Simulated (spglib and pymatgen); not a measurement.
The cell below is in an arbitrary setting: basis, origin, orientation and order of atoms are not standard.

```yaml
crystal:
  lattice:
    - [-6.65788, 0.00000, -6.65788]
    - [0.00000, 6.65788, 6.65788]
    - [6.65788, 6.65788, 0.00000]
  atoms:
    - { symbol: Cd, position: [0.17741, 0.35418, 0.56518] }
    - { symbol: Cd, position: [0.50705, 0.35418, 0.89482] }
    - { symbol: Cd, position: [0.17741, 0.35418, 0.89482] }
    - { symbol: Cd, position: [0.17741, 0.02454, 0.89482] }
    - { symbol: Lu, position: [0.94905, 0.58254, 0.50164] }
    - { symbol: Lu, position: [0.40480, 0.70671, 0.66743] }
    - { symbol: Lu, position: [0.94905, 0.96100, 0.50164] }
    - { symbol: Lu, position: [0.57059, 0.96100, 0.12318] }
    - { symbol: Lu, position: [0.19479, 0.70674, 0.87744] }
    - { symbol: Lu, position: [0.82485, 0.33680, 0.24738] }
    - { symbol: Lu, position: [0.57059, 0.58254, 0.12318] }
    - { symbol: Lu, position: [0.40480, 0.12679, 0.24735] }
    - { symbol: Lu, position: [0.82485, 0.33680, 0.87744] }
    - { symbol: Lu, position: [0.19479, 0.70674, 0.24738] }
    - { symbol: Lu, position: [0.82488, 0.12679, 0.66743] }
    - { symbol: Lu, position: [0.94905, 0.96100, 0.12318] }
    - { symbol: Lu, position: [0.57059, 0.58254, 0.50164] }
    - { symbol: Lu, position: [0.82485, 0.70674, 0.87744] }
    - { symbol: Lu, position: [0.19479, 0.33680, 0.24738] }
    - { symbol: Lu, position: [0.40480, 0.12679, 0.66743] }
    - { symbol: Pd, position: [0.19515, 0.91688, 0.45752] }
    - { symbol: Pd, position: [0.61471, 0.91688, 0.87708] }
    - { symbol: Pd, position: [0.61471, 0.33644, 0.45752] }
    - { symbol: Pd, position: [0.61471, 0.91688, 0.45752] }
```

### Question
Determine the space group and list the independent atoms.

### Answer
Cubic, point group -43m, Pearson symbol cF96; the primitive cell holds 24 atoms. Sites, in one of the equivalent choices of origin:

Space group F-43m (No. 216); a = 13.3158 Å, b = 13.3158 Å, c = 13.3158 Å, α = 90.00°, β = 90.00°, γ = 90.00°

```csv
atom,site,symmetry,x,y,z
Lu,16e,.3m,0.6450,0.6450,0.6450
Lu,24f,2.mm,0.0000,0.0000,0.1892
Lu,24g,2.mm,0.0650,0.2500,0.2500
Cd,16e,.3m,0.4176,0.4176,0.4176
Pd,16e,.3m,0.8549,0.8549,0.8549
```

The structure is the DFT-relaxed one (GGA, GGA+U or r2SCAN) of Materials Project entry mp-1210768. Analysis: spglib and pymatgen, 0.01 Å.
